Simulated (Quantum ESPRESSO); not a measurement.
**MnCo3Si4 (B20 Mn1Co3Si4): parallel and opposed starts**

Wanted: the moments of MnCo3Si4 (B20 Mn1Co3Si4) and the energy of each order that was tried.

Main program and level: Quantum ESPRESSO 7.5; PBE; plane waves with GBRV 1.5 PBE potentials, no spin-orbit coupling.

Most raw output is cut from this account.

**1. Starting point**

Symmetry: R3, No. 146, trigonal system. Conventional cell: a = 6.326 Å, b = 6.326 Å, c = 7.747 Å, α = 90.00°, β = 90.00°, γ = 120.00°. Nearest to Co lie 7 Si at 2.30 to 2.47 Å. Nearest to Mn lie 7 Si at 2.30 to 2.47 Å. Nearest to Si lie 5 Co at 2.30 to 2.47 Å and 2 Mn at 2.36 to 2.47 Å. Si has 1 Mn at 2.30 Å and 6 Co at 2.36 to 2.47 Å nearest. B20 cell with ordered substitution, parameters interpolated between the measured ends, not relaxed. Farther neighbours are not listed.

The cell was typed by rule, not taken from a database of measured structures.

**2. Run 1 (ferro ++++)**

The signs are those of the starting moments on the seeded atoms, the atoms that are given a moment.

Contents of pw.in:

```
&CONTROL
  calculation = 'scf'
  prefix = 'pwscf'
  outdir = './tmp'
  pseudo_dir = './pseudo'
  disk_io = 'nowf'
/
&SYSTEM
  ibrav = 0
  celldm(1) = 8
  nat = 8
  ntyp = 3
  ecutwfc = 40
  ecutrho = 280
  nbnd = 56
  occupations = 'smearing'
  smearing = 'fd'
  degauss = 0.00367493
  nspin = 2
  starting_magnetization(1) = 0.0588
  starting_magnetization(2) = 0.1333
  starting_magnetization(3) = 0
/
&ELECTRONS
  conv_thr = 1.6d-08
  electron_maxstep = 150
  mixing_beta = 0.3
/
ATOMIC_SPECIES
Co     58.9332 co_pbe_v1.2.uspp.F.UPF
Mn     54.9380 mn_pbe_v1.5.uspp.F.UPF
Si     28.0850 si_pbe_v1.uspp.F.UPF
CELL_PARAMETERS alat
   1.0565931194314    0.0000000000000    0.0000000000000
   0.0000000000000    1.0565931194314    0.0000000000000
   0.0000000000000    0.0000000000000    1.0565931194314
ATOMIC_POSITIONS crystal
Co      0.1415000000    0.1415000000    0.1415000000
Co      0.3585000000    0.8585000000    0.6415000000
Co      0.8585000000    0.6415000000    0.3585000000
Mn      0.6415000000    0.3585000000    0.8585000000
Si      0.8442500000    0.8442500000    0.8442500000
Si      0.6557500000    0.1557500000    0.3442500000
Si      0.1557500000    0.3442500000    0.6557500000
Si      0.3442500000    0.6557500000    0.1557500000
K_POINTS automatic
10 10 10 0 0 0
```

On the command line:

```console
OMP_NUM_THREADS=1 mpirun -n 4 pw.x -nk 4 -in pw.in > pw.out
```

It took 7.8 min on 4 MPI ranks of Arm Neoverse V1, shared host; peak memory 1.2 GiB; 31 min of CPU time.

Spin moment in the atom's sphere by atom:

```csv
atom,spin moment in the atom's sphere (μB)
Co1,0.386
Co2,0.386
Co3,0.386
Mn4,0.802
Si5,-0.019
Si6,-0.019
Si7,-0.019
Si8,-0.020
```

Read from the output:

| Quantity | Value |
| --- | --- |
| smearing term TS | 0.03896 eV |
| magnetization | 1.858 μB |
| absolute magnetization | 2.239 μB |
| final state | ferromagnetic |

**3. Run 2 (antiferro +−+−)**

Changes to pw.in since step 2:

```diff
@@ -11,6 +11,6 @@
   nat = 8
-  ntyp = 3
+  ntyp = 4
   ecutwfc = 40
   ecutrho = 280
-  nbnd = 56
+  nbnd = 54
   occupations = 'smearing'
@@ -20,4 +20,5 @@
   starting_magnetization(1) = 0.0588
-  starting_magnetization(2) = 0.1333
-  starting_magnetization(3) = 0
+  starting_magnetization(2) = -0.0588
+  starting_magnetization(3) = -0.1333
+  starting_magnetization(4) = 0
 /
@@ -29,3 +30,4 @@
 ATOMIC_SPECIES
-Co     58.9332 co_pbe_v1.2.uspp.F.UPF
+Co1    58.9332 co_pbe_v1.2.uspp.F.UPF
+Co2    58.9332 co_pbe_v1.2.uspp.F.UPF
 Mn     54.9380 mn_pbe_v1.5.uspp.F.UPF
@@ -37,5 +39,5 @@
 ATOMIC_POSITIONS crystal
-Co      0.1415000000    0.1415000000    0.1415000000
-Co      0.3585000000    0.8585000000    0.6415000000
-Co      0.8585000000    0.6415000000    0.3585000000
+Co1     0.1415000000    0.1415000000    0.1415000000
+Co2     0.3585000000    0.8585000000    0.6415000000
+Co1     0.8585000000    0.6415000000    0.3585000000
 Mn      0.6415000000    0.3585000000    0.8585000000
```

It took 27 min on 4 MPI ranks; peak memory 2.6 GiB; 1.8 h of CPU time.

Spin moment in the atom's sphere by atom:

```csv
atom,spin moment in the atom's sphere (μB)
Co1,-0.386
Co2,-0.386
Co3,-0.386
Mn4,-0.804
Si5,0.019
Si6,0.019
Si7,0.019
Si8,0.020
```

This step gave:

```
smearing term TS       : 0.03890 eV
magnetization          : -1.859 μB
absolute magnetization : 2.242 μB
final state            : ferromagnetic
```

The typed signs were not kept.

**4. Run 3 (no spin polarisation)**

Changes to pw.in since step 3:

```diff
@@ -11,3 +11,3 @@
   nat = 8
-  ntyp = 4
+  ntyp = 3
   ecutwfc = 40
@@ -18,7 +18,2 @@
   degauss = 0.00367493
-  nspin = 2
-  starting_magnetization(1) = 0.0588
-  starting_magnetization(2) = -0.0588
-  starting_magnetization(3) = -0.1333
-  starting_magnetization(4) = 0
 /
@@ -30,4 +25,3 @@
 ATOMIC_SPECIES
-Co1    58.9332 co_pbe_v1.2.uspp.F.UPF
-Co2    58.9332 co_pbe_v1.2.uspp.F.UPF
+Co     58.9332 co_pbe_v1.2.uspp.F.UPF
 Mn     54.9380 mn_pbe_v1.5.uspp.F.UPF
@@ -39,5 +33,5 @@
 ATOMIC_POSITIONS crystal
-Co1     0.1415000000    0.1415000000    0.1415000000
-Co2     0.3585000000    0.8585000000    0.6415000000
-Co1     0.8585000000    0.6415000000    0.3585000000
+Co      0.1415000000    0.1415000000    0.1415000000
+Co      0.3585000000    0.8585000000    0.6415000000
+Co      0.8585000000    0.6415000000    0.3585000000
 Mn      0.6415000000    0.3585000000    0.8585000000
```

The job ended after 3.2 min (4 MPI ranks; peak memory 0.79 GiB).

Numbers from this step:

```
smearing term TS : 0.06607 eV
final state      : non-magnetic (no spin polarisation)
```

**5. Energies of the orders**

An order is kept where moments of 0.15 μB or more survive with the typed signs; meshes match where a doubled cell samples the same k points as the first cell.

Orders:

```csv
start,final state,typed order kept,energy over the lowest (meV a seeded atom),largest site moment (μB),net moment (μB a cell of the first run),mesh matched,CPU time (s)
ferro ++++,ferromagnetic,yes,0,0.8025,1.858,yes,1871
antiferro +-+-,ferromagnetic,no,0.004368,0.8045,1.859,yes,6577
no spin polarisation,non-magnetic,-,8.305,0,0,yes,777.5
```

**6. Results**

* lowest state found: ferromagnetic (from ferro ++++ and antiferro +-+-)
* largest site moment: 0.803 μB
* state without moments: 8.31 meV a seeded atom higher

At this level spin polarisation gains little. 1 start left the typed signs, so such an energy belongs to the state reached, not the one typed. This is the lowest of 3 collinear or spinless starts, no proof of the ground state.

[Logs and program files are shortened in this print: banners, set-up blocks, solver, clock and traceback lines can be left out without a mark of their own.]

[Logs are printed without paths, hosts, clocks, repeated set-up lines and the standing remarks that a program may print on its own settings, such as how far it seeks lower states.]

[Hosts, paths, dates, database ids (printed as entryN), source tags and the programs' standing remarks are cut or masked in the printed files.]

[Where a cell is said to come from a database of computed structures, the database is the Materials Project.]
